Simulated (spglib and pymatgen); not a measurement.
**TbH$_{2}$ClO$_{2}$ in P2₁/m**

```cif
data_H4Cl2O4Tb2
_chemical_formula_sum 'Tb2 H4 Cl2 O4'
_space_group_name_H-M_alt 'P21/m'
_space_group_IT_number 11
_space_group_name_Hall '-P 2yb'
_cell_length_a 6.18211
_cell_length_b 3.71561
_cell_length_c 6.73061
_cell_angle_alpha 90.000
_cell_angle_beta 110.029
_cell_angle_gamma 90.000
loop_
_atom_site_label
_atom_site_type_symbol
_atom_site_symmetry_multiplicity
_atom_site_Wyckoff_symbol
_atom_site_fract_x
_atom_site_fract_y
_atom_site_fract_z
_atom_site_occupancy
Tb1 Tb 2 e 0.29765 0.25000 0.12151 1
H1 H 2 e 0.88240 0.25000 0.22409 1
H2 H 2 e 0.31932 0.25000 0.69746 1
Cl1 Cl 2 e 0.24243 0.75000 0.43246 1
O1 O 2 e 0.89796 0.25000 0.08498 1
O2 O 2 e 0.56280 0.75000 0.16196 1
```

Task: What layers does a cut along (001) meet, and what is the surface unit cell?

Result: Surface mesh 3.716 Å × 6.182 Å, angle 90.0°, area 22.97 Å². The stacking repeats (up to a lateral shift) every 6.324 Å. Layers (atoms within 0.1 Å grouped), per mesh:

```csv
layer,height (Å),atoms,gap to next (Å)
1,0.00,O,0.23
2,0.23,Tb,0.26
3,0.49,O,0.39
4,0.88,H,0.50
5,1.38,H,0.82
6,2.20,Cl,0.85
7,3.05,Cl,0.82
8,3.87,H,0.50
9,4.37,H,0.39
10,4.76,O,0.26
11,5.02,Tb,0.23
12,5.25,O,1.07
```

The structure is the DFT-relaxed one (GGA, GGA+U or r2SCAN) of Materials Project entry mp-1102075. By spglib and pymatgen, symprec 0.01 Å.
